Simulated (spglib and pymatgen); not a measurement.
# ZrP₂S₇ structure problem

Space group Fddd, origin choice 1 (No. 70); a = 8.9602 Å, b = 15.0121 Å, c = 29.9649 Å, α = β = γ = 90.00°

```json
[
 {"atom": "Zr", "site": "16g", "symmetry": "..2", "x": "0.0000", "y": "0.0000", "z": "0.1110"},
 {"atom": "P", "site": "32h", "symmetry": "1", "x": "0.0011", "y": "0.1917", "z": "0.0573"},
 {"atom": "S", "site": "16f", "symmetry": ".2.", "x": "0.0000", "y": "0.2733", "z": "0.0000"},
 {"atom": "S", "site": "32h", "symmetry": "1", "x": "0.0537", "y": "0.1217", "z": "0.1777"},
 {"atom": "S", "site": "32h", "symmetry": "1", "x": "0.1011", "y": "0.1565", "z": "0.3014"},
 {"atom": "S", "site": "32h", "symmetry": "1", "x": "0.0245", "y": "0.2174", "z": "0.6058"}
]
```

Primitive lattice vectors (Å):
```
 0.0000   7.5061  14.9824
 4.4801   0.0000  14.9824
 4.4801   7.5061   0.0000
```

Q: Give the reciprocal lattice vectors (with 2π) and the volume of the Brillouin zone.

A: rows in 1/Å:
```
-0.7012   0.4185   0.2097
 0.7012  -0.4185   0.2097
 0.7012   0.4185  -0.2097
```

Zone volume 0.2462 Å⁻³.

Q: Reduce the Γ-centred 4×4×4 Monkhorst–Pack mesh by symmetry and time reversal: how many points are left?

A: 18 of 64.

Structure: Materials Project mp-31014, relaxed with DFT. Worked out with spglib and pymatgen to 0.01 Å.
